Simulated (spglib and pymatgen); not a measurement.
The cell below is in an arbitrary setting: basis, origin, orientation and order of atoms are not standard.

```cif
data_F6K2Rh
_chemical_formula_sum 'F6 K2 Rh1'
_space_group_name_H-M_alt 'P 1'
_space_group_IT_number 1
_cell_length_a 4.60703
_cell_length_b 5.69526
_cell_length_c 10.88727
_cell_angle_alpha 141.690
_cell_angle_beta 64.966
_cell_angle_gamma 90.000
loop_
_space_group_symop_operation_xyz
  'x, y, z'
loop_
_atom_site_label
_atom_site_type_symbol
_atom_site_fract_x
_atom_site_fract_y
_atom_site_fract_z
_atom_site_occupancy
F1 F 0.84646 0.26030 0.68446 1
F2 F 0.84646 0.77163 0.68446 1
F3 F 0.06170 0.26030 0.01024 1
F4 F 0.35779 0.74897 0.17313 1
F5 F 0.06170 0.74897 0.01024 1
F6 F 0.55037 0.77163 0.52157 1
K1 K 0.40870 0.26030 0.18068 1
K2 K 0.49945 0.26030 0.51401 1
Rh1 Rh 0.45408 0.26030 0.84735 1
```

Question: Determine the space group and list the independent atoms.

Answer: Trigonal, point group -3m, Pearson symbol hP9; the primitive cell holds 9 atoms. Sites, in one of the equivalent choices of origin:

Space group P-3m1 (No. 164); a = b = 5.695 Å, c = 4.607 Å, α = β = 90.00°, γ = 120.00°

```tsv
atom	site	symmetry	x	y	z
K	2d	3m.	0.6667	0.3333	0.2880
Rh	1a	-3m.	0.0000	0.0000	0.0000
F	6i	.m.	0.1629	0.3258	0.2295
```

Coordinates from mp-8018 of the Materials Project (computed, not measured). Worked out with spglib and pymatgen to 0.01 Å.
